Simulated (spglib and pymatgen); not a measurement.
## Zr$_{4}$Re$_{2}$N in Fd-3m

```cif
data_N16Re32Zr64
_chemical_formula_sum 'Zr64 Re32 N16'
_space_group_name_H-M_alt 'Fd-3m :1'
_space_group_IT_number 227
_space_group_name_Hall 'F 4d 2 3 -1d'
_cell_length_a 12.52100
_cell_length_b 12.52100
_cell_length_c 12.52100
_cell_angle_alpha 90.000
_cell_angle_beta 90.000
_cell_angle_gamma 90.000
loop_
_atom_site_label
_atom_site_type_symbol
_atom_site_symmetry_multiplicity
_atom_site_Wyckoff_symbol
_atom_site_fract_x
_atom_site_fract_y
_atom_site_fract_z
_atom_site_occupancy
Zr1 Zr 16 c 0.12500 0.12500 0.12500 1
Zr2 Zr 48 f 0.00000 0.00000 0.31414 1
Re1 Re 32 e 0.33304 0.33304 0.33304 1
N1 N 16 d 0.62500 0.62500 0.62500 1
```

Q: Decompose the zone-centre vibrations into irreducible representations and say which are IR or Raman active.

A: Point group m-3m, 28 atoms in the primitive cell, 84 modes. Γ = 2A1g + 2Eg + 3T1g + 5T2g + 4A2u + 4Eu + 9T1u + 5T2u. Acoustic: T1u. IR active: 8T1u. Raman active: 2A1g + 2Eg + 5T2g. Silent: 3T1g + 4A2u + 4Eu + 5T2u. (Labels as in phonopy's character tables, standard setting.)

Q: Which tensor components does the point group allow?

A: 
```
Quantity                                                                               Result
------------------------  -------------------------------------------------------------------
Point group                                                                              m-3m
Centre of inversion                                                                       yes
Chiral (Sohncke) group                                                                     no
Spontaneous polarisation                                                            forbidden
Dielectric tensor                                       1 independent; non-zero ε11, ε22, ε33
Piezoelectric tensor                                                                 all zero
Elastic tensor            3 independent; non-zero C11, C12, C13, C22, C23, C33, C44, C55, C66
```

(Cartesian frame: a along x, b in the xy plane; Voigt indices.)

Structure: Materials Project mp-1193819, relaxed with DFT. Analysis: spglib and pymatgen, 0.01 Å.
